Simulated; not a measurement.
# Se on Ni(110): change of the work function, part 3 of 6

How does Se on the longbridge site change the work function of Ni(110) as the layer fills?

Plane-wave DFT, PBE, built-in PAW (the session's first sound run).

So far, work function, upper face (eV): step 2 (the clean slab) 4.57.

### Step 3. The covered slab, k-mesh 5×6×1, coverage 0.25 ML (continued)

Spin density in the ca plane at fractional y = 0.000, with atoms of Ni and Se within 0.2 Å of it.

Ten even steps from '0' (0.0 e/Å³) to '9' (2.4 e/Å³), each cell a mean:
```
00000025200003410001551000000000000000000000
00000000000000000000110000000000000000000000
00000000000000000000000000000000000000000000
00000000000000000000000000000000000000000000
00000000000000000000000000000000000000000000
00000000000000000000000000000000000000000000
00000000000000000000000000000000000000000000
00000000000000000000110000000000000000000000
00000025200003410001551000000000000000000000
00000049400015930000330000000000000000000000
00000011100001100000000000000000000000000000
00000000000000000000000000000000000000000000
00000000000000000000000000000000000000000000
00000000000000000000000000000000000000000000
00000000000000000000000000000000000000000000
00000000000000000000000000000000000000000000
00000000000000000000000000000000000000000000
00000012100001200000000000000000000000000000
00000049400015930000330000000000000000000000
```
Columns run along c (16.0 Å, from fractional 0.26 to 0.91 of the cell), rows up along a (7.0 Å). Atoms in or near the plane, at fractional coordinates: Ni at (0.36, 0.00), Ni at (0.46, 0.00), Ni at (0.56, 0.97), Ni at (0.36, 0.50), Ni at (0.46, 0.50), Ni at (0.56, 0.53), Se at (0.61, 0.25).

Electrostatic potential energy in the ca plane at fractional y = 0.000, with atoms of Ni and Se within 0.2 Å of it. With pseudopotentials it is smooth inside the atoms' cores, unlike the true potential.

Values in eV, 10 rows by 16 columns, each cell a mean:
```
  6   1 -40 -15 -18 -36  -4 -51 -16   5   6   6   6   6   6   6
  6   5   0   2   1   0   2  -7   2   6   6   6   6   6   6   6
  6   6   5   2   2   4   2   3   5   6   6   6   6   6   6   6
  6   4  -7   0  -1  -6   1 -19  -2   6   6   6   6   6   6   6
  6   0 -50 -20 -25 -46  -6 -56 -19   5   6   6   6   6   6   6
  6   1 -40 -15 -19 -38  -1 -29  -9   3   6   6   6   6   6   6
  6   5   0   2   1   0   2  -1 -15  -9   5   6   6   6   6   6
  6   6   5   2   2   4   1  -3 -11 -11   5   6   6   6   6   6
  6   4  -7   0  -2  -7   2  -3 -13  -5   6   6   6   6   6   6
  6   0 -50 -20 -26 -47  -3 -43 -13   4   6   6   6   6   6   6
```
Columns run along c (16.0 Å, from fractional 0.26 to 0.91 of the cell; values clipped at the 3rd and 97th percentile), rows up along a (7.0 Å). Atoms in or near the plane, at fractional coordinates: Ni at (0.36, 0.00), Ni at (0.46, 0.00), Ni at (0.56, 0.97), Ni at (0.36, 0.50), Ni at (0.46, 0.50), Ni at (0.56, 0.53), Se at (0.61, 0.25).

ELF in the ca plane at fractional y = 0.000, with atoms of Ni and Se within 0.2 Å of it. It is the smooth field of the valence electrons, not physical close to the nuclei.

Values, 10 rows by 16 columns, each cell a mean:
```
0.04 0.10 0.34 0.25 0.25 0.32 0.22 0.44 0.20 0.09 0.02 0.00 0.00 0.00 0.00 0.00
0.03 0.10 0.18 0.28 0.26 0.22 0.30 0.21 0.14 0.06 0.01 0.00 0.00 0.00 0.00 0.00
0.02 0.10 0.23 0.28 0.25 0.25 0.29 0.30 0.17 0.05 0.01 0.00 0.00 0.00 0.00 0.00
0.03 0.10 0.18 0.26 0.25 0.21 0.29 0.22 0.14 0.07 0.01 0.00 0.00 0.00 0.00 0.00
0.04 0.11 0.43 0.26 0.27 0.40 0.21 0.49 0.22 0.11 0.03 0.00 0.00 0.00 0.00 0.00
0.04 0.10 0.34 0.25 0.25 0.33 0.23 0.27 0.36 0.48 0.17 0.02 0.00 0.00 0.00 0.00
0.03 0.09 0.18 0.28 0.26 0.21 0.27 0.35 0.65 0.79 0.48 0.05 0.00 0.00 0.00 0.00
0.02 0.10 0.23 0.28 0.26 0.24 0.24 0.42 0.40 0.75 0.59 0.07 0.00 0.00 0.00 0.00
0.03 0.09 0.18 0.27 0.25 0.20 0.27 0.29 0.65 0.76 0.40 0.04 0.00 0.00 0.00 0.00
0.04 0.10 0.43 0.27 0.27 0.41 0.21 0.35 0.28 0.34 0.11 0.01 0.00 0.00 0.00 0.00
```
Columns run along c (16.0 Å, from fractional 0.26 to 0.91 of the cell), rows up along a (7.0 Å). Atoms in or near the plane, at fractional coordinates: Ni at (0.36, 0.00), Ni at (0.46, 0.00), Ni at (0.56, 0.97), Ni at (0.36, 0.50), Ni at (0.46, 0.50), Ni at (0.56, 0.53), Se at (0.61, 0.25).

The relaxation took 7 steps and lowered the energy by 0.79 eV; the largest force on the free atoms ends at 0.0087 eV/Å.

By hand: a sheet of dipoles makes a step −p/(ε₀A) in the electron's potential. With e/ε₀ = 180.95 V·Å, p = -0.03632 e·Å and A = 35.05 Å², that is −180.95 × (-0.03632) / 35.05 = +0.188 eV, and the two vacuum levels of the run differ by +0.188 eV.

The covered face has 4.68 eV, +0.11 eV against the clean one; the bare back face has moved by +0.00 eV, a measure of how thin the slab is.

### Step 4. Adsorbate added, k-mesh 5×6×1, coverage 0.5 ML

System of this step: Se/Ni(110). The cell holds 22 atoms: 20 Ni and 2 Se. Its edges and angles: a = 7.040 Å, b = 4.978 Å, c = 24.723 Å, α = 90.0°, β = 90.0°, γ = 90.0°. Vacuum lies along c.

Another coverage, to see how the dipoles act on each other as their distance changes.

The input, input.yaml:

```yaml
crystal:
  lattice:
    - [7.04, 0.0, 0.0]
    - [0.0, 4.9780317396, 0.0]
    - [0.0, 0.0, 24.7232549316]
  atoms:
    - { symbol: Ni, position: [0.0, 0.0, 0.3640297374], spin: 0.8 }
    - { symbol: Ni, position: [0.25, 0.25, 0.4143672814], spin: 0.69 }
    - { symbol: Ni, position: [0.0, 0.0, 0.4633975924], spin: 0.72 }
    - { symbol: Ni, position: [0.25, 0.25, 0.516464493], spin: 0.69 }
    - { symbol: Ni, position: [0.0, 0.0, 0.5606652443], spin: 0.8 }
    - { symbol: Ni, position: [0.0, 0.5, 0.3640297374], spin: 0.8 }
    - { symbol: Ni, position: [0.25, 0.75, 0.4143672814], spin: 0.69 }
    - { symbol: Ni, position: [0.0, 0.5, 0.4633975924], spin: 0.72 }
    - { symbol: Ni, position: [0.25, 0.75, 0.516464493], spin: 0.69 }
    - { symbol: Ni, position: [0.0, 0.5, 0.5606652443], spin: 0.8 }
    - { symbol: Ni, position: [0.5, 0.0, 0.3640297374], spin: 0.8 }
    - { symbol: Ni, position: [0.75, 0.25, 0.4143672814], spin: 0.69 }
    - { symbol: Ni, position: [0.5, 0.0, 0.4633975924], spin: 0.72 }
    - { symbol: Ni, position: [0.75, 0.25, 0.516464493], spin: 0.69 }
    - { symbol: Ni, position: [0.5, 0.0, 0.5606652443], spin: 0.8 }
    - { symbol: Ni, position: [0.5, 0.5, 0.3640297374], spin: 0.8 }
    - { symbol: Ni, position: [0.75, 0.75, 0.4143672814], spin: 0.69 }
    - { symbol: Ni, position: [0.5, 0.5, 0.4633975924], spin: 0.72 }
    - { symbol: Ni, position: [0.75, 0.75, 0.516464493], spin: 0.69 }
    - { symbol: Ni, position: [0.5, 0.5, 0.5606652443], spin: 0.8 }
    - { symbol: Se, position: [0.25, 0.0, 0.6359702626] }
    - { symbol: Se, position: [0.75, 0.5, 0.6359702626] }
magnetization:
  spin_polarized: true
kpoints:
  mp_grid: { grid: [5, 6, 1] }
hamiltonian:
  xc: pbe
scf:
  occupations: { method: fermi_dirac, width: 0.1 }
  convergence: { dr2_threshold: 1.0e-08 }
efield:
  axis: 3
  dipole_correction: true
  ramp_position: 0.97
  ramp_width: 0.06
relax:
  f_tol: 0.02
  max_steps: 60
  constraints: [{ sites: [0, 1, 5, 6, 10, 11, 15, 16] }]
output:
  bader: true
  dos: { projected: true, e_range: [-8, 4] }
  write_potential: true
  write_density: true
  volumetric_format: npy
```

On the command line:

```console
> dft run input.yaml --threads 4 --pin off --max-ram 12288MiB --backend cpu --events-out ev --progress --plain --runs-dir out
```

Numbers of over 12 decimals in the logs are rounded to 6 here.

The log of the run:

```text
[...]
Crystal: 22 atoms, lattice volume = 866.435 Å³
Basis set: ecut = 420 eV, 16973 PW (Γ), exchange–correlation on 96×72×360 points (8 copies of the dense FFT grid, shifted against one another)
Bands: 245, of which v1, the nominal top of the filled ones, is band 196 counted from 1 (195 counted from 0)
Symmetry: 8 space group operations
k-points: 12 of 30
[...]
Starting moments: Σ|m| = 14.8 μB on 20 of 22 sites
[...]
SCF iter   1: F=—  HF=-127704.131593 eV  |F-HF|=—  |Δ(HF+E_count)|=         —  Δρ=1.92e-2 (↑1.47e-2 ↓1.92e-2)  dr2=4.76e1  dr2_m=7.71e-1  M=14.878 μB ∫|m|=15.576 μB  β_m=1.00  ethr=3.10e-3  p=-0.000 e·Å  D=-1.57e-7 V/Å  ΔV_dip=0.00 eV  dr2_dipole=4.09e0  V_vac-E_F(+/−)=6.87/6.87 eV  ⟨swp⟩=12.2  Hψ=33015  notcnv=0  defer=308
[...]
SCF iter  18: F=-127724.984942 eV  HF=-127724.984942 eV  |F-HF|=1.99e-9  |Δ(HF+E_count)|=   1.60e-9  Δρ=4.22e-7 (↑1.84e-7 ↓4.22e-7)  dr2=2.43e-9  dr2_m=2.20e-10  M=14.621 μB ∫|m|=16.509 μB  ethr=2.42e-12  p=-0.196 e·Å  D=-4.09e-2 V/Å  ΔV_dip=1.01 eV  dr2_dipole=2.59e-10  V_vac-E_F(+/−)=5.47/4.46 eV  ⟨swp⟩=14.5  Hψ=46448  notcnv=0
SCF 1 converged in 18 iterations: F = -127724.984942 eV  dr2 = 2.43e-9
[...]
relax step   1: F+E_penalty+E_count = -127724.98494171 eV  Δ(F+E_penalty+E_count) = +0.000e0 eV  max|allowed force component| = 2.422e0 eV/Å  Δτ_max = 0.0000 Å  (18 SCF iters, accepted)
[...]
SCF iter  13: F=-127725.994427 eV  HF=-127725.994427 eV  |F-HF|=8.88e-10  |Δ(HF+E_count)|=   6.98e-9  Δρ=6.51e-7 (↑2.46e-7 ↓6.51e-7)  dr2=6.60e-9  dr2_m=5.84e-10  M=14.129 μB ∫|m|=15.920 μB  ethr=1.00e-12  p=-0.147 e·Å  D=-3.07e-2 V/Å  ΔV_dip=0.76 eV  dr2_dipole=8.84e-10  V_vac-E_F(+/−)=5.23/4.47 eV  ⟨swp⟩=11.6  Hψ=42202  notcnv=0
SCF 2 converged in 13 iterations: F = -127725.994427 eV  dr2 = 6.60e-9
relax step   2: F+E_penalty+E_count = -127725.99442708 eV  Δ(F+E_penalty+E_count) = -1.009e0 eV  max|allowed force component| = 1.609e0 eV/Å  Δτ_max = 0.1937 Å  (13 SCF iters, accepted)
SCF iter   1: F=—  HF=-127726.496085 eV  |F-HF|=—  |Δ(HF+E_count)|=         —  Δρ=5.81e-3 (↑5.31e-3 ↓5.81e-3)  dr2=6.87e-1  dr2_m=1.88e-1  M=13.232 μB ∫|m|=14.983 μB  β_m=1.00  ethr=1.20e-3  p=-0.147 e·Å  D=-3.07e-2 V/Å  ΔV_dip=0.76 eV  dr2_dipole=2.28e-1  V_vac-E_F(+/−)=5.19/4.43 eV  ⟨swp⟩=4.1  Hψ=14377  notcnv=0  defer=625
[...]
SCF iter  15: F=-127726.461971 eV  HF=-127726.461971 eV  |F-HF|=2.76e-10  |Δ(HF+E_count)|=   2.69e-9  Δρ=3.46e-7 (↑1.88e-7 ↓3.46e-7)  dr2=1.98e-9  dr2_m=1.88e-10  M=13.323 μB ∫|m|=14.985 μB  ethr=1.46e-12  p=-0.094 e·Å  D=-1.96e-2 V/Å  ΔV_dip=0.49 eV  dr2_dipole=2.30e-10  V_vac-E_F(+/−)=4.97/4.48 eV  ⟨swp⟩=12.0  Hψ=43308  notcnv=0
SCF 3 converged in 15 iterations: F = -127726.461971 eV  dr2 = 1.98e-9
relax step   3: F+E_penalty+E_count = -127726.46197066 eV  Δ(F+E_penalty+E_count) = -4.675e-1 eV  max|allowed force component| = 3.420e-1 eV/Å  Δτ_max = 0.1949 Å  (15 SCF iters, accepted)
[...]
relax step   4: F+E_penalty+E_count = -127726.53555904 eV  Δ(F+E_penalty+E_count) = -7.359e-2 eV  max|allowed force component| = 2.441e-1 eV/Å  Δτ_max = 0.0878 Å  (15 SCF iters, accepted)
[...]
relax step   5: F+E_penalty+E_count = -127726.57577373 eV  Δ(F+E_penalty+E_count) = -4.021e-2 eV  max|allowed force component| = 2.106e-1 eV/Å  Δτ_max = 0.0883 Å  (14 SCF iters, accepted)
[...]
relax step   6: F+E_penalty+E_count = -127726.58358822 eV  Δ(F+E_penalty+E_count) = -7.814e-3 eV  max|allowed force component| = 6.595e-2 eV/Å  Δτ_max = 0.0178 Å  (12 SCF iters, accepted)
SCF iter   1: F=—  HF=-127726.584755 eV  |F-HF|=—  |Δ(HF+E_count)|=         —  Δρ=2.98e-4 (↑2.80e-4 ↓2.98e-4)  dr2=3.56e-3  dr2_m=2.43e-4  M=13.280 μB ∫|m|=14.855 μB  β_m=1.00  ethr=7.76e-6  p=-0.064 e·Å  D=-1.33e-2 V/Å  ΔV_dip=0.33 eV  dr2_dipole=5.81e-4  V_vac-E_F(+/−)=4.81/4.48 eV  ⟨swp⟩=2.1  Hψ=10204  notcnv=0  defer=647
[...]
SCF iter  13: F=-127726.584513 eV  HF=-127726.584513 eV  |F-HF|=6.26e-9  |Δ(HF+E_count)|=   2.50e-9  Δρ=4.25e-7 (↑7.97e-8 ↓4.25e-7)  dr2=5.41e-9  dr2_m=2.77e-10  M=13.268 μB ∫|m|=14.841 μB  ethr=1.00e-12  p=-0.062 e·Å  D=-1.30e-2 V/Å  ΔV_dip=0.32 eV  dr2_dipole=1.16e-9  V_vac-E_F(+/−)=4.81/4.48 eV  ⟨swp⟩=9.5  Hψ=33236  notcnv=0
SCF 7 converged in 13 iterations: F = -127726.584513 eV  dr2 = 5.41e-9
[...]
relax step   7: F+E_penalty+E_count = -127726.58451335 eV  Δ(F+E_penalty+E_count) = -9.251e-4 eV  max|allowed force component| = 1.916e-2 eV/Å  Δτ_max = 0.0083 Å  (13 SCF iters, accepted)
[...]
SCF converged after 13 iterations
Magnetization: 13.2685 μB (202.6342 up, 189.3658 down)
Absolute magnetization: 14.8422 μB (∫|ρ↑−ρ↓|, with the PAW one-centre terms)
[...]
Per-site moments (μB) at R_I (Å): [(0.810761, 1.012502), (0.696228, 1.011545), (0.716085, 1.011545), (0.653945, 0.990851), (0.511992, 0.919719), (0.810761, 1.012502), (0.696228, 1.011545), (0.716085, 1.011545), (0.653945, 0.990851), (0.511992, 0.919719), (0.810761, 1.012502), (0.696228, 1.011545), (0.716085, 1.011545), (0.653945, 0.990851), (0.511992, 0.919719), (0.810761, 1.012502), (0.696228, 1.011545), (0.716085, 1.011545), (0.653945, 0.990851), (0.511992, 0.919719), (0.073438, 0.919719), (0.073438, 0.919719)]
Free energy (F): -127726.584513 eV
[...]
Internal energy: -127725.320377 eV  (E = F + TS)
E sigma→0 (E₀):  -127725.952445 eV
Entropy (-TS):   -1.264137 eV (-57.461 meV/atom)
Fermi energy:    1.855709 eV
Dipole field:    D = -0.013031 V/Å  (p = -0.062393 e·Å, saw-weighted, corrected)
Work function:   Φ+ = 4.8060 eV   Φ− = 4.4839 eV
[...]
--- Forces (eV/Å), atoms counted from 1 ---
  atom   1  Ni     0.00913713     0.00000000     0.53132529
  atom   2  Ni    -0.00000000    -0.07456149    -0.53406782
  atom   3  Ni    -0.00455672     0.00000000    -0.00445144
  atom   4  Ni     0.00000000     0.00565434     0.00075836
  atom   5  Ni    -0.01227915    -0.00000000    -0.00312763
  atom   6  Ni    -0.00913713     0.00000000     0.53132529
  atom   7  Ni    -0.00000000     0.07456149    -0.53406782
  atom   8  Ni     0.00455672     0.00000000    -0.00445144
  atom   9  Ni     0.00000000    -0.00565434     0.00075836
  atom  10  Ni     0.01227915    -0.00000000    -0.00312763
  atom  11  Ni    -0.00913713     0.00000000     0.53132529
  atom  12  Ni    -0.00000000     0.07456149    -0.53406782
  atom  13  Ni     0.00455672     0.00000000    -0.00445144
  atom  14  Ni     0.00000000    -0.00565434     0.00075836
  atom  15  Ni     0.01227915    -0.00000000    -0.00312763
  atom  16  Ni     0.00913713     0.00000000     0.53132529
  atom  17  Ni    -0.00000000    -0.07456149    -0.53406782
  atom  18  Ni    -0.00455672     0.00000000    -0.00445144
  atom  19  Ni     0.00000000     0.00565434     0.00075836
  atom  20  Ni    -0.01227915    -0.00000000    -0.00312763
  atom  21  Se     0.00000000     0.00000000     0.01915544
  atom  22  Se     0.00000000     0.00000000     0.01915544
  max |Σ_I F_I| component: 5.79e-5 eV/Å
--- Band table (eV; the first three rows and the last of 24) ---
  k-point 0 ↑: bands = [... 192 lower, 1.2298, 1.2610, 1.2667, 1.2947, 1.3092, 1.3191, 1.3232, 1.3736, ... 45 higher]
  k-point 1 ↑: bands = [... 192 lower, 1.2001, 1.2347, 1.2692, 1.2951, 1.2978, 1.3003, 1.3877, 1.5213, ... 45 higher]
  k-point 2 ↑: bands = [... 192 lower, 1.0861, 1.1310, 1.2302, 1.2545, 1.2704, 1.2756, 1.2907, 1.4224, ... 45 higher]
  k-point 11 ↓: bands = [... 192 lower, 1.9178, 1.9178, 1.9658, 1.9658, 2.0542, 2.0542, 2.0951, 2.0951, ... 45 higher]
--- Relaxed structure (7 steps of the walk, 7 accepted, 0 SCFs on fresh bases) ---
  F+E_penalty+E_count = -127726.58451335 eV   max|allowed force component| = 1.916e-2 eV/Å
  atoms:
    - { symbol: Ni, position: [0.0, 0.0, 0.3640297374] }
    - { symbol: Ni, position: [0.25, 0.25, 0.414367] }
    - { symbol: Ni, position: [-0.0039367, 0, 0.463304] }
    - { symbol: Ni, position: [0.25, 0.243956, 0.514948] }
    - { symbol: Ni, position: [-0.016355, 0, 0.563481] }
    - { symbol: Ni, position: [0.0, 0.5, 0.3640297374] }
    - { symbol: Ni, position: [0.25, 0.750000, 0.414367] }
    - { symbol: Ni, position: [0.0039367, 0.5, 0.463304] }
    - { symbol: Ni, position: [0.25, 0.756044, 0.514948] }
    - { symbol: Ni, position: [0.016355, 0.5, 0.563481] }
    - { symbol: Ni, position: [0.5, 0.0, 0.3640297374] }
    - { symbol: Ni, position: [0.750000, 0.25, 0.414367] }
    - { symbol: Ni, position: [0.503937, 0, 0.463304] }
    - { symbol: Ni, position: [0.750000, 0.256044, 0.514948] }
    - { symbol: Ni, position: [0.516355, 0, 0.563481] }
    - { symbol: Ni, position: [0.5, 0.5, 0.3640297374] }
    - { symbol: Ni, position: [0.750000, 0.750000, 0.414367] }
    - { symbol: Ni, position: [0.496063, 0.5, 0.463304] }
    - { symbol: Ni, position: [0.750000, 0.743956, 0.514948] }
    - { symbol: Ni, position: [0.483645, 0.5, 0.563481] }
    - { symbol: Se, position: [0.25, 0, 0.612272] }
    - { symbol: Se, position: [0.750000, 0.5, 0.612272] }
--- Bader charges: 22 sites ---
  site symbol  charge [e]  shift [e]    m [muB]
     0     Ni      0.0109     0.0002     0.7970
     1     Ni     -0.0208     0.0002     0.6517
     2     Ni      0.0251     0.0000     0.6787
     3     Ni      0.0328     0.0003     0.6206
     4     Ni      0.1060     0.0003     0.4956
     5     Ni      0.0109     0.0002     0.7970
     6     Ni     -0.0208     0.0002     0.6517
     7     Ni      0.0251     0.0000     0.6787
     8     Ni      0.0328     0.0003     0.6206
     9     Ni      0.1060     0.0003     0.4956
    10     Ni      0.0109     0.0002     0.7970
    11     Ni     -0.0208     0.0002     0.6517
    12     Ni      0.0251     0.0000     0.6787
    13     Ni      0.0328     0.0003     0.6206
    14     Ni      0.1060     0.0003     0.4956
    15     Ni      0.0109     0.0002     0.7970
    16     Ni     -0.0208     0.0002     0.6517
    17     Ni      0.0251     0.0000     0.6787
    18     Ni      0.0328     0.0003     0.6206
    19     Ni      0.1060     0.0003     0.4956
    20     Se     -0.3079     0.0002     0.1469
    21     Se     -0.3079     0.0002     0.1469
  estimated error of the sums over rays = 5.6e-4 e
```

Run time: 43 min. Hardware: 4 threads of Arm Neoverse V1, shared host; peak memory 7 GiB; 2.8 h of CPU time.

The steps of the relaxation:

```
step  energy less that of the first step (eV)  largest force component (eV/Å)
   1                                   0.0000                          2.4223
   2                                  -1.0095                          1.6089
   3                                  -1.4770                          0.3420
   4                                  -1.5506                          0.2441
   5                                  -1.5908                          0.2106
   6                                  -1.5986                          0.0659
   7                                  -1.5996                          0.0192
```

Forces are held to the 8 operations that the run works with; a distortion that breaks them can't arise in this run.

The atoms that moved most (Å):

```
atom      dx      dy      dz  length
Se21   0.000   0.000  -0.586   0.586
Se22   0.000   0.000  -0.586   0.586
Ni15   0.115   0.000   0.070   0.135
 Ni5  -0.115   0.000   0.070   0.135
Ni10   0.115   0.000   0.070   0.135
Ni20  -0.115   0.000   0.070   0.135
Ni19   0.000  -0.030  -0.037   0.048
 Ni9   0.000   0.030  -0.037   0.048
```

The relaxed structure:

```xyz
22
Lattice="7.0400 0.0000 0.0000 0.0000 4.9780 0.0000 0.0000 0.0000 24.7233" Properties=species:S:1:pos:R:3
Ni    0.0000    0.0000    9.0000
Ni    1.7600    1.2445   10.2445
Ni   -0.0277    0.0000   11.4544
Ni    1.7600    1.2144   12.7312
Ni   -0.1151    0.0000   13.9311
Ni    0.0000    2.4890    9.0000
Ni    1.7600    3.7335   10.2445
Ni    0.0277    2.4890   11.4544
Ni    1.7600    3.7636   12.7312
Ni    0.1151    2.4890   13.9311
Ni    3.5200    0.0000    9.0000
Ni    5.2800    1.2445   10.2445
Ni    3.5477    0.0000   11.4544
Ni    5.2800    1.2746   12.7312
Ni    3.6351    0.0000   13.9311
Ni    3.5200    2.4890    9.0000
Ni    5.2800    3.7335   10.2445
Ni    3.4923    2.4890   11.4544
Ni    5.2800    3.7034   12.7312
Ni    3.4049    2.4890   13.9311
Se    1.7600    0.0000   15.1373
Se    5.2800    2.4890   15.1373
```

This step gave:

* energy at zero smearing: -127725.9524 eV
* total moment: 13.27 μB
* work function, upper face: 4.806 eV
* work function, lower face: 4.484 eV
* dipole along the normal: -0.06239 e·Å
* step between the vacuum levels: 0.3222 eV

The density of states has structure finer than the step of the table below, so its rows give means over 0.25 eV, whole bins alone (the curve runs from -8 to 1.98 eV). Peaks (eV: height): total -2.440: 62.0, -2.140: 68.3, -2.020: 67.7, -1.530: 89.2, -1.470: 64.3, -1.380: 63.4, -0.750: 101; up -2.650: 35.9, -2.440: 36.9, -2.140: 44.9, -2.020: 50.5, -1.530: 46.0, -1.380: 38.2, -0.750: 72.1; down -1.560: 49.7, -0.150: 39.2, -0.060: 39.8, 0.060: 37.3, 0.120: 43.3, 0.180: 46.1, 0.270: 41.2.

Density of states against energy, zero at the Fermi level; means over each step; values in states/eV a cell:

```
energy (eV)  total     up   down
      -7.75   1.96  0.986  0.979
      -7.50   1.25  0.632  0.613
      -7.25   1.63  0.820  0.805
      -7.00   1.76  0.891  0.873
      -6.75   2.31   1.18   1.14
      -6.50   2.31   1.17   1.14
      -6.25   1.88  0.961  0.923
      -6.00   5.01   2.72   2.29
      -5.75   6.84   3.58   3.25
      -5.50   4.78   1.80   2.98
      -5.25   6.44   4.19   2.24
      -5.00   7.56   4.08   3.48
      -4.75   12.0   7.19   4.77
      -4.50   12.7   8.24   4.48
      -4.25   21.5   14.2   7.31
      -4.00   26.4   14.9   11.5
      -3.75   27.0   16.9   10.1
      -3.50   30.1   18.3   11.9
      -3.25   26.8   13.5   13.3
      -3.00   37.6   19.0   18.6
      -2.75   38.2   24.4   13.8
      -2.50   41.3   25.7   15.6
      -2.25   54.5   31.6   22.9
      -2.00   51.2   27.9   23.3
      -1.75   44.9   20.8   24.1
      -1.50   63.4   33.1   30.2
      -1.25   54.3   31.1   23.2
      -1.00   53.5   29.8   23.7
      -0.75   76.4   46.6   29.7
      -0.50   47.4   19.9   27.5
      -0.25   34.9   6.64   28.3
       0.00   41.2   7.49   33.7
       0.25   32.0   1.84   30.2
       0.50   12.5   3.65   8.85
       0.75   7.50   3.71   3.79
       1.00   7.71   3.45   4.26
       1.25   6.87   2.48   4.39
       1.50   6.27   3.30   2.97
       1.75   7.31   3.48   3.84
```

Projected DOS per atom over height of the atomic layer and energy from the Fermi level. Layers: Ni4 Ni4 Ni4 Ni4 Ni4 Se2 from below.

Ten even steps from '0' (0.02 states/eV) to '9' (4.18 states/eV), each cell a mean:
```
000000
000000
000000
212111
543441
655561
966680
856570
654550
565551
454431
244321
134322
123224
011112
000002
000001
000000
000000
000000
000000
000000
```
Columns: height of the atomic layer (Å) from 9 to 15.1; rows upwards: energy from the Fermi level (eV) from -7.96 to 1.95.

(Part 3 of 6 ends here.)

[Logs are printed without paths, hosts, clocks, repeated set-up lines and the standing remarks that a program may print on its own settings, such as how far it seeks lower states.]

[Hosts, paths, dates, database ids (printed as entryN), source tags and the programs' standing remarks are cut or masked in the printed files.]

[Maps of the electrostatic potential energy from the program leave out the sawtooth potential of an applied field or a dipole correction, so their vacuum need not be flat; planar profiles and work functions include it.]

[The density of states shown here was stored with 400 of the rows of the run's finer table, so its peaks can read low, often by over a quarter, or be missed, and its means over a window can be off by a tenth or more.]
